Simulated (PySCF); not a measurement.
Gas-phase reaction: 2 TiCl3OH + 2 HCl + 2 ClO ⇌ 2 TiCl2(OH)2 + 3 Cl2

Computed with PySCF (xtb for GFN2) and rigid-rotor harmonic-oscillator thermochemistry at 1 bar. † marks an energy on the PBE0/def2-TZVP geometry and frequencies; other levels use their own. Open shells (unrestricted): ClO (multiplicity 2); the rest are closed-shell singlets. GFN2 has no spin-polarisation term. Spin-orbit splitting is ignored; it lowers the true energy and changes the entropy of ClO. B3LYP is the form with VWN-RPA correlation. TiCl3OH, TiCl2(OH)2: computed as isolated molecules; such fragments, hydroxides, amides, oligomers or adducts are transient or little studied in the gas. Warning, point group unlike the PBE0 one: TiCl2(OH)2, TiCl3OH (GFN2-xTB).

| level | ΔH°(298 K), kJ |
|---|---|
| B3LYP/def2-TZVP† | -254 |
| BLYP/def2-TZVP† | ___ |
| GFN2-xTB | ___ |
| M06-2X/def2-TZVP† | ___ |
| PBE/def2-TZVP† | -253 |
| PBE0/def2-TZVP | ___ |
| r2SCAN/def2-TZVP† | -232 |
| ωB97M-V/def2-TZVP† | -287 |
| ωB97X-V/def2-TZVP† | -272 |

Problem. Complete the blanks.

Solution. 
- BLYP/def2-TZVP†, ΔH°(298 K), kJ: -239
- GFN2-xTB, ΔH°(298 K), kJ: -496
- M06-2X/def2-TZVP†, ΔH°(298 K), kJ: -309
- PBE0/def2-TZVP, ΔH°(298 K), kJ: -260
